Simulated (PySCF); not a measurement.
Gas-phase reaction: SiH₄ + 2 F → SiHF₂ + 3 H

Method: PySCF energies (xtb for GFN2) plus ideal-gas RRHO corrections (1 bar). † marks an energy on the PBE0/def2-TZVP geometry and frequencies; other levels use their own. MP2 and CCSD(T) freeze the core. 6-31G* has spherical d functions here. Open shells (unrestricted): F (multiplicity 2), SiHF₂ (multiplicity 2), H (multiplicity 2); the rest are closed-shell singlets. GFN2 has no spin-polarisation term. Spin-orbit splitting is ignored; it lowers the true energy and changes the entropy of F. SiHF₂: computed as isolated molecules; such fragments, hydroxides, amides, oligomers or adducts are transient or little studied in the gas. MP2 isn't extrapolated to the basis-set limit. CCSD(T) isn't extrapolated to the basis-set limit.

```
level                ΔH°(298 K), kJ
-------------------  --------------
BLYP/def2-TZVP†                   ?
CCSD(T)/def2-TZVPP†             -97
GFN2-xTB                          ?
HF/6-31G*                       -17
MP2/def2-SVP†                  -140
MP2/def2-TZVPP†                -196
PBE/def2-TZVP†                 -173
PBE0/def2-SVP†                    ?
r2SCAN/def2-TZVP†              -138
LDA/def2-TZVP†                    ?
```

Question: Fill in the missing entries.

Answer: 
- BLYP/def2-TZVP†, ΔH°(298 K), kJ: -134
- GFN2-xTB, ΔH°(298 K), kJ: 123
- PBE0/def2-SVP†, ΔH°(298 K), kJ: -88
- LDA/def2-TZVP†, ΔH°(298 K), kJ: -233
